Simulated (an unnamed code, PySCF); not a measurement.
CF$_{3}$I, charge +1, doublet, geometry from GFN2-xTB (a state made from the parent by changing its charge; the spin is typed, not shown lowest) (all electrons, no relativity). Base run: CAMB3LYP/STO-3G in PySCF.

Geometry (Å):
```xyz
5

F     -1.7978     1.1889    -0.2403
C     -1.5138    -0.0329    -0.0391
F     -1.7965    -0.4845     1.1141
F     -1.7342    -0.8200    -1.0116
I      1.0762     0.0234     0.0278
```
Charge +1, spin multiplicity 2.
Orbitals are unrestricted.
All else is at PySCF's defaults.

The same geometry, method and basis name were run in the unnamed code and PySCF, at each program's defaults and at the settings that a row names. The base is PySCF at its defaults. Differences at the defaults can come from grids, fitting, cores and function types together.

```
code and settings                                                               ΔE vs base (µEh)  basis functions       E (Eh)  SCF cycles
------------------------------------------------------------------------------  ----------------  ---------------  -----------  ----------
PySCF, defaults (exact integrals, its default grid, spherical functions)                     0.0               47  -7185.44658          12
unnamed code, defaults (factorised integrals, its default grid, spherical functions)              -9.3               47  -7185.44658           -
PySCF, fine grid                                                                           -10.8               47  -7185.44659          12
unnamed code, high accuracy                                                                      -11.2               47  -7185.44659           -
```

Open shells are given as the SCF converged; they aren't shown to be the lowest states, and a large step between rows can be another state.
